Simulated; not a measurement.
Eight cases of bond dissociation energy with Al to Br (electronic energies, kJ/mol), geometries: B3LYP-D3(BJ)/def2-TZVP. Functionals by the program in def2-TZVPD; columns hold the difference against the high level (AFQMC by cisd_afqmc): A = CCSD(T)/CBS(cc-pV(Q+d)Z,cc-pV(5+d)Z) + [CCSDT(Q) - CCSD(T)]/cc-pV(5+d)Z + [FCI - CCSDT(Q)]/cc-pV(D+d)Z + core + X2C; B = CCSD(T)/CBS(cc-pV(Q+d)Z,cc-pV(5+d)Z) + [CCSDT(Q) - CCSD(T)]/cc-pV(D+d)Z + core + X2C; C = CCSD(T)/CBS(cc-pV(Q+d)Z,cc-pV(5+d)Z) + [CCSDT(Q) - CCSD(T)]/cc-pV(T+d)Z + [CCSDTQ - CCSDT(Q)]/cc-pV(D+d)Z + core + X2C; D = CCSD(T)/CBS(cc-pV(Q+d)Z,cc-pV(5+d)Z) + [CCSDT(Q) - CCSD(T)]/cc-pV(T+d)Z + core + X2C; E = CCSD(T)/CBS(cc-pV(T+d)Z,cc-pV(Q+d)Z) + [CCSDT(Q) - CCSD(T)]/cc-pV(D+d)Z + core + X2C; F = CCSD(T)/CBS(cc-pV(T+d)Z,cc-pV(Q+d)Z) + [CCSDT(Q) - CCSD(T)]/cc-pV(T+d)Z + core + X2C. The cases were drawn at random from those of this class that have a high level and all functionals, leaving out states under which another spin lies or may lie. Left out are anions, K, Ca, elements past Kr, ionisation of Li, Na and Mg, pi-pi* triplets of linear molecules and other triplets made from a closed-shell parent. Runs that doubt their state, and full CI more than 15 mEh from coupled cluster, are set aside; a case stays where another high level and all functionals remain. AFQMC serves as high level only in triple zeta or larger, with a steady walk, a bar under 0.8 kcal/mol and agreement with other high levels or trials where they ran; where none ran, an unstable determinant or (outside 3d species) a high T1 diagnostic also bars it, so strongly correlated cases are thinned. No case was kept or dropped by the size of a functional's miss. Each difference is the functional minus the high level; affinities count positive where energy is released, gaps as the second state minus the first. Open shells are spin-unrestricted; no spin-orbit coupling. CBS(X,Y): correlation extrapolated as X^-3, Hartree-Fock from the larger set (Q,5: extrapolated as (X+1)exp(-9√X)). A bracket is a step between two methods taken in the basis named. Functionals run without relativity, which enters their misses. Double hybrids freeze cores in their MP2 part. 'core' is core correlation in cc-pwCVTZ (1s frozen past Ne), 'X2C' scalar relativity in cc-pVTZ-DK, both at CCSD(T). Full CI freezes restricted core orbitals, also for open shells; the composite that ends in it estimates full CI at the basis-set limit. Where a partner has so few electrons that a lower coupled-cluster level is exact, that level stands in. The UHF reference of C2H2F ([H]/[C]=C/F, doublet) is spin-contaminated (<S^2> up to 0.18 over the pure value in the sets run). The UHF reference of C2H ([C]#C, doublet) is spin-contaminated (<S^2> up to 0.36 over the pure value in the sets run).

```json
[
 {"case": "BPH4 (SMILES BP) → BPH3 (SMILES [PH]B, doublet) + H (doublet)", "level": "F", "value": "377.0"},
 {"case": "C2H2ClF (SMILES F/C=C\\Cl) → C2H2F (SMILES [H]/[C]=C/F, doublet) + Cl (doublet)", "level": "E", "value": "412.8"},
 {"case": "SiHCl2F (dichloro(fluoro)silane, SMILES F[SiH](Cl)Cl) → SiHClF (SMILES Cl[SiH]F, doublet) + Cl (doublet)", "level": "E", "value": "492.5"},
 {"case": "C2H4Si (SMILES C#C[SiH3]) → SiH3 (SMILES [SiH3], doublet) + C2H (SMILES [C]#C, doublet)", "level": "B", "value": "546.1"},
 {"case": "C2H6S (SMILES CCS) → C2H5S (SMILES C(S)[CH2], doublet) + H (doublet)", "level": "E", "value": "457.5"},
 {"case": "SF2 (fluoro thiohypofluorite, SMILES FSF) → F (doublet) + SF (SMILES F[S], doublet)", "level": "D", "value": "384.9"},
 {"case": "HCl (SMILES Cl) → Cl (doublet) + H (doublet)", "level": "A", "value": "449.5"},
 {"case": "BH3S (SMILES BS) → BH2S (SMILES [BH]S, doublet) + H (doublet)", "level": "C", "value": "462.0"}
]
```

**Question.** Predict the difference of PBE, PBE0, B2PLYP for each case and sum up.

**Answer.** 
```
case                                                                                                        PBE   PBE0  B2PLYP
--------------------------------------------------------------------------------------------------------  -----  -----  ------
BPH4 (SMILES BP) → BPH3 (SMILES [PH]B, doublet) + H (doublet)                                             -15.4  -15.1   -10.6
C2H2ClF (SMILES F/C=C\Cl) → C2H2F (SMILES [H]/[C]=C/F, doublet) + Cl (doublet)                              5.7   -5.2   -14.6
SiHCl2F (dichloro(fluoro)silane, SMILES F[SiH](Cl)Cl) → SiHClF (SMILES Cl[SiH]F, doublet) + Cl (doublet)  -26.1  -23.6   -26.1
C2H4Si (SMILES C#C[SiH3]) → SiH3 (SMILES [SiH3], doublet) + C2H (SMILES [C]#C, doublet)                   -11.9  -11.4    -0.6
C2H6S (SMILES CCS) → C2H5S (SMILES C(S)[CH2], doublet) + H (doublet)                                      -20.8  -19.2   -13.1
SF2 (fluoro thiohypofluorite, SMILES FSF) → F (doublet) + SF (SMILES F[S], doublet)                        20.3  -14.7   -15.4
HCl (SMILES Cl) → Cl (doublet) + H (doublet)                                                               -4.8  -11.3   -14.4
BH3S (SMILES BS) → BH2S (SMILES [BH]S, doublet) + H (doublet)                                             -22.3  -19.1    -7.3
```
PBE: mean -9.4, mean absolute 15.9, median absolute 17.8, largest -26.1; PBE0: mean -15.0, mean absolute 15.0, median absolute 14.9, largest -23.6; B2PLYP: mean -12.8, mean absolute 12.8, median absolute 13.8, largest -26.1 kJ/mol. PBE lies above in 2 and below in 6 of the eight.
